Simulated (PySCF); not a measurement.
Gas-phase reaction: 2 ICl → I2 + 2 Cl

Method: PySCF energies (xtb for GFN2) plus ideal-gas RRHO corrections (1 bar). † marks an energy on the PBE0/def2-TZVP geometry and frequencies; other levels use their own. MP2 and CCSD(T) freeze the core. Open shells (unrestricted): Cl (multiplicity 2, electronic degeneracy 6); the rest are closed-shell singlets. GFN2 has no spin-polarisation term. Spin-orbit splitting is ignored; it lowers the true energy and changes the entropy of Cl. B3LYP is the form with VWN-RPA correlation. I: scalar-relativistic def2 core potential, no spin-orbit coupling. MP2 isn't extrapolated to the basis-set limit; its ΔH°(298 K) is 194.3 kJ in def2-SVP and 260.8 kJ in def2-TZVPP. CCSD(T) isn't extrapolated to the basis-set limit; its ΔH°(298 K) is 188.3 kJ in def2-SVP and 243.7 kJ in def2-TZVPP. The harmonic model lacks anharmonicity and excited electronic states, which grow with temperature; levels with a mode under 35 cm⁻¹ are left out.

ΔH° and ΔS° at 298 K: B3LYP/def2-TZVP† 254 kJ, 102 J/K; CCSD(T)/def2-SVP† 188 kJ, 102 J/K; GFN2-xTB 306 kJ, 101 J/K; HF/def2-TZVP† 100 kJ, 102 J/K; MP2/def2-SVP† 194 kJ, 102 J/K; PBE0/def2-QZVP† 272 kJ, 102 J/K.

**Question.** With the heat capacities included, give log10 K (1 bar) at 500, 800, 1200, 1600, 2500 K from B3LYP/def2-TZVP†, CCSD(T)/def2-SVP†, GFN2-xTB, HF/def2-TZVP†, MP2/def2-SVP†, PBE0/def2-QZVP†.

**Answer.** 
| T (K) | B3LYP/def2-TZVP† | CCSD(T)/def2-SVP† | GFN2-xTB | HF/def2-TZVP† | MP2/def2-SVP† | PBE0/def2-QZVP† |
|---|---|---|---|---|---|---|
| 500 | -21.2 | -14.3 | -26.7 | -5.1 | -14.9 | -23.0 |
| 800 | -11.1 | -6.8 | -14.6 | -1.1 | -7.2 | -12.3 |
| 1200 | -5.5 | -2.7 | -7.9 | 1.2 | -2.9 | -6.3 |
| 1600 | -2.7 | -0.5 | -4.5 | 2.3 | -0.7 | -3.3 |
| 2500 | 0.4 | 1.8 | -0.8 | 3.6 | 1.6 | 0.0 |
